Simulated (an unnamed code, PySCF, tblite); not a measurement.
System: CH3 (cation, charge +1), singlet: umbrella (inversion) coordinate, bond length relaxed. Scanned: angle between the C-H bonds and the threefold axis (90 = planar). Other coordinates (C-H bond length) were minimised at B3LYP/def2-TZVP.

GFN2-xTB, 300 K electronic temperature (tblite); MRCISD+Q/def2-SVP = FIC MRCISD+Q on CASSCF(6,7)/def2-SVP, frozen core (unnamed code); RKS-B3LYP/LANL2DZ = restricted B3LYP/LANL2DZ (PySCF).

Energies in kJ/mol, each method relative to its own lowest point.

```tsv
a / °	GFN2-xTB	MRCISD+Q/def2-SVP	RKS-B3LYP/LANL2DZ
90	0.0	0.0	0.0
93.46	2.0	5.1	3.8
95.39	4.9	10.4	9.1
98.55	12.5	24.2	23.0
101.70	23.4	44.2	43.1
105.31	___	74.8	73.8
108.68	60.9	110.9	110.2
111.14	___	141.8	141.4
113.92	102.1	181.5	181.6
117.27	___	235.5	237.4
120.74	175.8	300.4	303.9
122.59	200.4	338.2	343.4
126.59	___	428.2	438.9
129.54	___	502.2	519.0
132	364.6	569.0	592.7
```

**Question.** What belongs in the gaps?

**Answer.** 
- 105.31, GFN2-xTB: 40.5
- 111.14, GFN2-xTB: 78.7
- 117.27, GFN2-xTB: 135.2
- 126.59, GFN2-xTB: 261.5
- 129.54, GFN2-xTB: 314.5
